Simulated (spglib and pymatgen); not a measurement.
Space group P-3m1 (No. 164); a = 3.938 Å, b = 3.938 Å, c = 5.513 Å, α = 90.00°, β = 90.00°, γ = 120.00°

| atom | site | symmetry | x | y | z |
|---|---|---|---|---|---|
| Te | 2d | 3m. | 0.3333 | 0.6667 | 0.2487 |
| Rh | 1a | -3m. | 0.0000 | 0.0000 | 0.0000 |

In the conventional cell, repeated periodically, the Te atom at (0.3333, 0.6667, 0.2487) of the first cell is removed; no atom relaxes.

Task: What space group results, and how do the sites split?

Result: Trigonal, point group 3m (order 6, from 12), Pearson symbol hP2. Geometry alone; nothing is said of energy. Sites in one of the equivalent settings:

Space group P3m1 (No. 156); a = 3.9376 Å, b = 3.9376 Å, c = 5.5126 Å, α = 90.00°, β = 90.00°, γ = 120.00°

```tsv
atom	site	symmetry	x	y	z
Te	1c	3m.	0.6667	0.3333	0.7513
Rh	1a	3m.	0.0000	0.0000	0.0000
```

Structure: Materials Project mp-228, relaxed with DFT. Analysis: spglib and pymatgen, 0.01 Å.
